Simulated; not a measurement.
## LaGaB in the AlB2 type: Migdal–Eliashberg transition temperature

Aim: the phonon-mediated transition temperature of LaGaB in the AlB2 type at ambient pressure, over a range of μ*. The cell shown first is a relaxed one, from steps not shown here.

Main program and level: unnamed code; DFT PBE, scalar-relativistic, plane waves, PAW; PAW set soft_1.

The structure was built from a prototype and need not be the compound's stable phase.

## 1. The cell after earlier relaxation steps

The structure is hexagonal, space group P-6m2 (No. 187). Conventional cell: a = 3.844 Å, b = 3.844 Å, c = 4.438 Å, α = 90.00°, β = 90.00°, γ = 120.00°. La has 6 B at 3.14 Å and 6 Ga at 3.14 Å nearest. B has 3 Ga at 2.22 Å and 6 La at 3.14 Å nearest. Nearest to Ga lie 3 B at 2.22 Å and 6 La at 3.14 Å. Farther neighbours are not listed.

## 2. Resistivity: q 3×3×2, k 6×6×6, scattering 12×12×8

The run that gives the couplings also evaluates McMillan's and Allen and Dynes's formulas and, where asked, the Eliashberg equations, over a range of μ*.

The input, input.yaml:

```yaml
crystal:
  lattice:
    - [3.8443095455, 0.0, 0.0]
    - [-1.9221547727, 3.3292697264, 0.0]
    - [0.0, 0.0, 4.4381497658]
  atoms:
    - { symbol: La, position: [0.0, 0.0, 0.0] }
    - { symbol: B, position: [0.3333333333, 0.6666666667, 0.5] }
    - { symbol: Ga, position: [0.6666666667, 0.3333333333, 0.5] }
kpoints:
  mp_grid: { grid: [6, 6, 6] }
hamiltonian:
  xc: pbe
  pseudopotentials: { kind: paw, paw: { folder: soft_1 } }
scf:
  occupations: { method: methfessel_paxton, width: 0.2 }
output:
  eigenvalues: true
phonons:
  method: dfpt
  qmesh: [3, 3, 2]
  temperatures: { t_max: 1000, t_step: 50 }
  qpath:
    path:
      - [[0.0, 0.0, 0.0], [0.5, 0.0, 0.0], [0.33333333, 0.33333333, 0.0], [0.0, 0.0, 0.0], [0.0, 0.0, 0.5], [0.5, 0.0, 0.5], [0.33333333, 0.33333333, 0.5], [0.0, 0.0, 0.5]]
      - [[0.5, 0.0, 0.5], [0.5, 0.0, 0.0]]
      - [[0.33333333, 0.33333333, 0.5], [0.33333333, 0.33333333, 0.0]]
    npoints: 10
  electrical_resistivity:
    mesh: [12, 12, 8]
    temperatures: [20.0, 50.0, 77.0, 100.0, 150.0, 200.0, 300.0, 400.0, 600.0, 800.0]
  superconductivity: { mesh: [12, 12, 8] }
```

Started as:

```
$ dft run input.yaml --threads 4 --pin off --max-ram 12288MiB --backend cpu --events-out ev --progress --plain --runs-dir out
```

Numbers of over 12 decimals in the logs are rounded to 6 here.

The log of the run:

```text
Engine: dft, aarch64-unknown-linux-gnu
Pseudopotentials: kind: paw
Pseudopotential: La, paw, valence charge 11, recommended cutoff 420 eV (normal), soft_1/La.paw
Pseudopotential: B, paw, valence charge 3, recommended cutoff 420 eV (normal), soft_1/B.paw
Pseudopotential: Ga, paw, valence charge 13, recommended cutoff 420 eV (normal), soft_1/Ga.paw
Functional definition: PBE
  parameter kappa = 0.804
  parameter beta = 0.066725
  exchange = pbe_x(kappa = kappa, mu = beta*pi^2/3)
  correlation = pbe_c(beta = beta)
Crystal: 3 atoms, lattice volume = 56.803 Å³
Basis set: ecut = 420 eV, 1119 PW (Γ), exchange–correlation on 54×54×60 points (8 copies of the dense FFT grid, shifted against one another)
Bands: 18, of which v1, the nominal top of the filled ones, is band 14 counted from 1 (13 counted from 0)
Symmetry: 12 space group operations
k-points: 28 of 216 (time reversal used)
Non-local potential: La, projectors of the file, l = 0: 3, l = 1: 2, l = 2: 2, l = 3: 3
Non-local potential: B, projectors of the file, l = 0: 2, l = 1: 2, l = 2: 1
Non-local potential: Ga, projectors of the file, l = 0: 2, l = 1: 2, l = 2: 3, l = 3: 1
PAW form: soft (Blöchl's): semilocal exchange-correlation on the pseudo side does not see the compensation charge
PAW one-centre angular grid: La, 590 points (default); XC on 64 Gauss nodes
PAW one-centre angular grid: B, 110 points (default); XC on 64 Gauss nodes
PAW one-centre angular grid: Ga, 590 points (default); XC on 64 Gauss nodes
Initial density: superposition of atomic densities (chi_scale 0.1, normalization cell, long waves kept (reshape's long-wave potential 0.00 eV rms))
Initial wavefunctions: pseudopotential atomic-orbital guess
Functional: x = pbe(κ = 0.804, μ = 0.219515), c = pbe(β = 0.066725)
SCF iter   1: F=—  HF=-10190.800682 eV  |F-HF|=—  |Δ(HF+E_count)|=         —  Δρ=4.98e-2  dr2=2.02e0  ethr=3.10e-3  ⟨swp⟩=4.0  Hψ=1989  notcnv=0
preconditioner: auto → Kerker (q_TF=auto, 2.410 Å⁻¹)  [metal: Δε(μ)=0.052 eV  Ē_g=11.229 eV  σ=0.200 eV  W_gap=0.21  n_scr=20 (ndim 8)  ℏωp=24.6 eV  f_vac=0.000  D(μ)=3.39/eV (n_scr^D=28)]
SCF iter   2: F=—  HF=-10190.247676 eV  |F-HF|=—  |Δ(HF+E_count)|=   5.53e-1  S|Δr|=    0.00e0  Δρ=2.22e-2  dr2=2.81e-1  ethr=3.10e-3  ⟨swp⟩=2.1  Hψ=1121  notcnv=0  defer=2
SCF iter   3: F=—  HF=-10190.177942 eV  |F-HF|=—  |Δ(HF+E_count)|=   6.97e-2  S|Δr|=    0.00e0  Δρ=1.24e-2  dr2=1.16e-1  ethr=1.04e-3  ⟨swp⟩=2.0  Hψ=743  notcnv=0  defer=2
SCF iter   4: F=—  HF=-10190.165721 eV  |F-HF|=—  |Δ(HF+E_count)|=   1.22e-2  S|Δr|=    0.00e0  Δρ=4.43e-3  dr2=8.45e-3  ethr=4.30e-4  ⟨swp⟩=2.0  Hψ=814  notcnv=0  defer=2
SCF iter   5: F=—  HF=-10190.168167 eV  |F-HF|=—  |Δ(HF+E_count)|=   2.45e-3  S|Δr|=    0.00e0  Δρ=1.24e-3  dr2=8.78e-4  ethr=3.13e-5  ⟨swp⟩=2.0  Hψ=799  notcnv=0  defer=2
SCF iter   6: F=—  HF=-10190.167956 eV  |F-HF|=—  |Δ(HF+E_count)|=   2.11e-4  S|Δr|=    0.00e0  Δρ=3.04e-4  dr2=5.66e-5  ethr=3.25e-6  ⟨swp⟩=2.0  Hψ=743  notcnv=0  defer=2
SCF iter   7: F=—  HF=-10190.167968 eV  |F-HF|=—  |Δ(HF+E_count)|=   1.25e-5  S|Δr|=    0.00e0  Δρ=9.79e-5  dr2=1.04e-5  ethr=2.10e-7  ⟨swp⟩=2.7  Hψ=869  notcnv=0  defer=2
SCF iter   8: F=—  HF=-10190.167968 eV  |F-HF|=—  |Δ(HF+E_count)|=   5.77e-7  S|Δr|=    0.00e0  Δρ=1.99e-5  dr2=2.37e-7  ethr=3.85e-8  ⟨swp⟩=2.0  Hψ=631  notcnv=0  defer=2
SCF iter   9: F=—  HF=-10190.167968 eV  |F-HF|=—  |Δ(HF+E_count)|=   3.63e-7  S|Δr|=    0.00e0  Δρ=4.91e-6  dr2=1.71e-8  ethr=8.79e-10  ⟨swp⟩=2.0  Hψ=844  notcnv=0  defer=2
SCF iter  10: F=—  HF=-10190.167968 eV  |F-HF|=—  |Δ(HF+E_count)|=   2.63e-9  S|Δr|=    0.00e0  Δρ=1.16e-6  dr2=1.03e-9  ethr=6.33e-11  ⟨swp⟩=2.5  Hψ=766  notcnv=0  defer=2
[...]
SCF 1 converged in 13 iterations: F = -10190.167968 eV  dr2 = 2.29e-12
  greatest PAW one-centre occupation: 0.994 electrons in one spin orbital (limit 2), on the Ga atom at site 2 (counted from 0), in its partial waves of l = 2
phonons: the bands overlap, so this run is a metal and interpolates without the dipole-dipole term. If the crystal is really an insulator or semiconductor, its LO-TO splitting is missing
NSCF: frozen V_eff on 28 k-points
NSCF: frozen V_eff on 52 k-points
DFPT response loops at q = (0, 0, 0) (fractional): preconditioner auto → Kerker (q_TF=auto, 2.410 Å⁻¹) (partly filled bands, converged f_vac=0.000); β = 1.00, the filter's whole step (`scf.mixing.beta` (0.50) is not read by the response loops under this deck's `scf.mixing.preconditioner`; to damp them name `kerker` or `kerker_dos`, under which they read `scf.mixing.beta`, and type it under 1.00, their step now; both keys bind the ground state too); Broyden in place of MSR1
NSCF: frozen V_eff on 104 k-points
DFPT response loops at q = (0, 0, -0.5) (fractional): mixed as the last ones told, above
NSCF: frozen V_eff on 168 k-points
DFPT response loops at q = (0, 0.333333, 0) (fractional): mixed as the last ones told, above
NSCF: frozen V_eff on 168 k-points
DFPT response loops at q = (0, 0.333333, -0.5) (fractional): mixed as the last ones told, above
NSCF: frozen V_eff on 168 k-points
DFPT response loops at q = (0.333333, 0.333333, 0) (fractional): mixed as the last ones told, above
NSCF: frozen V_eff on 168 k-points
DFPT response loops at q = (0.333333, 0.333333, -0.5) (fractional): mixed as the last ones told, above
[...]
SCF iter   4: F=—  HF=-10190.165721 eV  |F-HF|=—  |Δ(HF+E_count)|=   1.22e-2  S|Δr|=    0.00e0  Δρ=4.43e-3  dr2=8.45e-3  ethr=4.30e-4  ⟨swp⟩=2.0  Hψ=814  notcnv=0  defer=2
SCF iter   5: F=—  HF=-10190.168167 eV  |F-HF|=—  |Δ(HF+E_count)|=   2.45e-3  S|Δr|=    0.00e0  Δρ=1.24e-3  dr2=8.78e-4  ethr=3.13e-5  ⟨swp⟩=2.0  Hψ=799  notcnv=0  defer=2
SCF iter   6: F=—  HF=-10190.167956 eV  |F-HF|=—  |Δ(HF+E_count)|=   2.11e-4  S|Δr|=    0.00e0  Δρ=3.04e-4  dr2=5.66e-5  ethr=3.25e-6  ⟨swp⟩=2.0  Hψ=743  notcnv=0  defer=2
SCF iter   7: F=—  HF=-10190.167968 eV  |F-HF|=—  |Δ(HF+E_count)|=   1.25e-5  S|Δr|=    0.00e0  Δρ=9.79e-5  dr2=1.04e-5  ethr=2.10e-7  ⟨swp⟩=2.7  Hψ=869  notcnv=0  defer=2
SCF iter   8: F=—  HF=-10190.167968 eV  |F-HF|=—  |Δ(HF+E_count)|=   5.77e-7  S|Δr|=    0.00e0  Δρ=1.99e-5  dr2=2.37e-7  ethr=3.85e-8  ⟨swp⟩=2.0  Hψ=631  notcnv=0  defer=2
SCF iter   9: F=—  HF=-10190.167968 eV  |F-HF|=—  |Δ(HF+E_count)|=   3.63e-7  S|Δr|=    0.00e0  Δρ=4.91e-6  dr2=1.71e-8  ethr=8.79e-10  ⟨swp⟩=2.0  Hψ=844  notcnv=0  defer=2
SCF iter  10: F=—  HF=-10190.167968 eV  |F-HF|=—  |Δ(HF+E_count)|=   2.63e-9  S|Δr|=    0.00e0  Δρ=1.16e-6  dr2=1.03e-9  ethr=6.33e-11  ⟨swp⟩=2.5  Hψ=766  notcnv=0  defer=2
[...]
150.00      2.7644e1              no      2.5669e1      2.5669e1      3.1594e1        2.8545e1          2.7201e1
    200.00      3.9812e1              no      3.6982e1      3.6982e1      4.5473e1        4.0802e1          3.9174e1
    300.00      6.3661e1              no      5.9161e1      5.9160e1      7.2662e1        6.5042e1          6.2625e1
    400.00      8.6973e1              no      8.0767e1      8.0767e1      9.9386e1        8.9015e1          8.5524e1
    600.00      1.3244e2              no      1.2240e2      1.2240e2      1.5252e2        1.3663e2          1.3005e2
    800.00      1.7638e2              no      1.6155e2      1.6155e2      2.0602e2        1.8412e2          1.7284e2
  mean free path at 20 K (of a tensor a third of its trace): 1522 nm by what each carries, 902 by the Fermi surface alone
  Hall coefficient in a weak field at 20 K (a third of the trace): 5.708e-10 m³/C (how far it moves between the two finest meshes is not known); by each state's relaxation time: 5.670e-10 m³/C; by a constant relaxation time: 1.943e-10 m³/C
  mean free path at 50 K (of a tensor a third of its trace): 42.4 nm by what each carries, 31.6 by the Fermi surface alone
  Hall coefficient in a weak field at 50 K (a third of the trace): 3.314e-10 m³/C (how far it moves between the two finest meshes is not known); by each state's relaxation time: 3.098e-10 m³/C; by a constant relaxation time: 1.960e-10 m³/C
  mean free path at 77 K (of a tensor a third of its trace): 15.4 nm by what each carries, 12.6 by the Fermi surface alone
  Hall coefficient in a weak field at 77 K (a third of the trace): 2.739e-10 m³/C (how far it moves between the two finest meshes is not known); by each state's relaxation time: 2.541e-10 m³/C; by a constant relaxation time: 1.964e-10 m³/C
  mean free path at 100 K (of a tensor a third of its trace): 9.53 nm by what each carries, 8.06 by the Fermi surface alone
  Hall coefficient in a weak field at 100 K (a third of the trace): 2.566e-10 m³/C (how far it moves between the two finest meshes is not known); by each state's relaxation time: 2.385e-10 m³/C; by a constant relaxation time: 1.966e-10 m³/C
  mean free path at 150 K (of a tensor a third of its trace): 5.14 nm by what each carries, 4.49 by the Fermi surface alone
  Hall coefficient in a weak field at 150 K (a third of the trace): 2.430e-10 m³/C (how far it moves between the two finest meshes is not known); by each state's relaxation time: 2.268e-10 m³/C; by a constant relaxation time: 1.967e-10 m³/C
  mean free path at 200 K (of a tensor a third of its trace): 3.52 nm by what each carries, 3.11 by the Fermi surface alone
  Hall coefficient in a weak field at 200 K (a third of the trace): 2.384e-10 m³/C (how far it moves between the two finest meshes is not known); by each state's relaxation time: 2.229e-10 m³/C; by a constant relaxation time: 1.970e-10 m³/C
  mean free path at 300 K (of a tensor a third of its trace): 2.19 nm by what each carries, 1.95 by the Fermi surface alone
  Hall coefficient in a weak field at 300 K (a third of the trace): 2.372e-10 m³/C (how far it moves between the two finest meshes is not known); by each state's relaxation time: 2.225e-10 m³/C; by a constant relaxation time: 1.981e-10 m³/C
  mean free path at 400 K (of a tensor a third of its trace): 1.61 nm by what each carries, 1.43 by the Fermi surface alone
  Hall coefficient in a weak field at 400 K (a third of the trace): 2.411e-10 m³/C (how far it moves between the two finest meshes is not known); by each state's relaxation time: 2.270e-10 m³/C; by a constant relaxation time: 2.002e-10 m³/C
  mean free path at 600 K (of a tensor a third of its trace): 1.09 nm by what each carries, 0.937 by the Fermi surface alone
  Hall coefficient in a weak field at 600 K (a third of the trace): 2.583e-10 m³/C (how far it moves between the two finest meshes is not known); by each state's relaxation time: 2.458e-10 m³/C; by a constant relaxation time: 2.067e-10 m³/C
  mean free path at 800 K (of a tensor a third of its trace): 0.856 nm by what each carries, 0.705 by the Fermi surface alone
  Hall coefficient in a weak field at 800 K (a third of the trace): 2.922e-10 m³/C (how far it moves between the two finest meshes is not known); by each state's relaxation time: 2.809e-10 m³/C; by a constant relaxation time: 2.170e-10 m³/C
  the resistivity times a path that all electrons share, by the Fermi surface of the deck's mesh alone (a third of the trace): 1.240e-15 Ω·m²
  not converged in the mesh (λ; λ_tr; the resistivity at 20 K by 232.34 %; the resistivity at 50 K by 280.91 %; the resistivity at 77 K by 276.66 %; the resistivity at 100 K by 264.89 %; the resistivity at 150 K by 240.98 %; the resistivity at 200 K by 223.19 %; the resistivity at 300 K by 198.67 %; the resistivity at 400 K by 181.84 %; the resistivity at 600 K by 158.22 %; the resistivity at 800 K by 141.40 %): betw [...]
  vibrations of 18 cells: unjudged by the run; compare a larger repeat
  the changes of the potential over all sites missed a rigid shift's by 0.00 % (the site terms' by 0.02 %)
  at the force constants' own smearing the fine mesh and the k-points of their solves give squared frequencies that differ by 30.3 % of the larger at the most, at (0.3333, 0.3333, -0.5)
--- Superconductivity: potentials and phonons of a 3×3×2 supercell ---
           mesh         λ    ħω_log (meV)  μ* declared at (meV)
        12×12×8    0.9824          14.862               21.525
          6×6×4    1.0968          13.968               20.298
  λ by the species' shares of the modes' patterns: La 0.5057, B 0.2252, Ga 0.2516
  with the Fermi level up to 59.8 meV (the hardest mode) off, states and modes as they are: density of states 0.9821 to 1.2728 /eV of one spin and cell, λ 0.9096 to 1.1481
  transition temperature on the deck's mesh (K), isotropic and anisotropic, restricted to the Fermi surface (FSR) and over the full bandwidth (FBW), and the last with the density of states resolved in a narrower window:
        μ*   McMillan   Allen–Dynes      iso. FSR      iso. FBW    aniso. FSR    aniso. FBW  narrow window
      0.08     12.844        13.883        12.917        13.073        12.973        13.016         13.050
      0.10     11.684        12.535        11.493        11.615        11.548        11.571         11.599
      0.12     10.548        11.244        10.155        10.255        10.210        10.223         10.244
      0.13      9.990        10.619         9.518         9.611         9.573         9.585          9.602
      0.14      9.439        10.007         8.904         8.991         8.959         8.970          8.983
      0.16      8.365         8.826         7.742         7.824         7.797         7.813          7.818
      0.20      6.340         6.639         5.688         5.776         5.743         5.783          5.772
  isotope coefficients −∂ln Tc/∂ln M under μ* = 0.13, the force constants as they are, of the isotropic transitions restricted to the Fermi surface and over the full bandwidth: La 0.267 and 0.270, B 0.086 and 0.088, Ga 0.092 and 0.093
  gaps at the Fermi level over the full bandwidth under μ* = 0.1, 2.893 K: 1.581 to 2.160 meV
  gaps at the Fermi level over the full bandwidth under μ* = 0.13, 2.396 K: 1.251 to 1.767 meV
  gaps at the Fermi level over the full bandwidth under μ* = 0.16, 1.953 K: 0.972 to 1.426 meV
  not converged in the mesh (λ, the transition temperature): between neighbouring meshes, the two finest first, λ moves by 11.64 % and the anisotropic transition temperature over the full bandwidth at μ* = 0.13 by 14.47 %; converged means that the two finest part by at most 2.00 % and 5.00 %
  vibrations of 18 cells: unjudged by the run; compare a larger repeat
  the changes of the potential over all sites missed a rigid shift's by 0.00 % (the site terms' by 0.02 %)
  at the force constants' own smearing the fine mesh and the k-points of their solves give squared frequencies that differ by 30.3 % of the larger at the most, at (0.3333, 0.3333, -0.5)
[key lines of the parts left out:]
SCF converged after 13 iterations
Free energy (F): -10190.167968 eV
Fermi energy:    11.116759 eV
```

Run time: 4.2 min. Hardware: 4 threads of Arm Neoverse V2, shared host; peak memory 3.1 GiB.

The column dr2 measures how far the density is from self-consistency, as an energy; F and HF (Harris–Foulkes) agree once it is small.

This step gave:

| Item | Value |
| --- | --- |
| volume per atom | 18.93 Å³/atom |
| metallic on mesh | yes |
| gap on the k-mesh | 0 eV |
| zero point energy | 0.1150 eV/cell |
| share of imaginary modes in the plain interpolation between solved wavevectors | 0 |
| highest frequency, solved or plainly interpolated | 474.3 cm⁻¹ |
| Debye temperature (second moment) | 458 K |
| resistivity at 300 K | 63.66 μΩ cm, mean of the axes |
| coupling constant λ | 0.9824 |
| density of states at the Fermi level | 1.065 states/eV a spin and cell |
| log mean phonon energy ħω_log | 14.86 meV |
| transport coupling constant λ_tr | 1.012, 1.012, 1.013 (xx, yy, zz) |
| Drude plasma energy | 4.442, 4.442, 4.002 eV (xx, yy, zz) |
| resistivity times mean free path | 11.55, 11.55, 14.09 × 10⁻¹⁶ Ω m² (xx, yy, zz) |
| second-moment phonon energy ħω₂ | 21.52 meV |

Transition temperatures:

```
  μ*  McMillan Tc (K)  Allen–Dynes Tc (K)  isotropic Fermi-surface Tc (K)  isotropic full bandwidth Tc (K)  anisotropic Fermi-surface Tc (K)  anisotropic full bandwidth Tc (K)  anisotropic narrow window Tc (K)
0.08             12.8                13.9                            12.9                             13.1                                13                                 13                              13.1
 0.1             11.7                12.5                            11.5                             11.6                              11.5                               11.6                              11.6
0.12             10.5                11.2                            10.2                             10.3                              10.2                               10.2                              10.2
0.13             9.99                10.6                            9.52                             9.61                              9.57                               9.58                               9.6
0.14             9.44                  10                             8.9                             8.99                              8.96                               8.97                              8.98
0.16             8.36                8.83                            7.74                             7.82                               7.8                               7.81                              7.82
 0.2             6.34                6.64                            5.69                             5.78                              5.74                               5.78                              5.77
```

[end of part 1 of 3]

[Logs are printed without paths, hosts, clocks, repeated set-up lines and the standing remarks that a program may print on its own settings, such as how far it seeks lower states.]

[Hosts, paths, dates, database ids (printed as entryN), source tags and the programs' standing remarks are cut or masked in the printed files.]
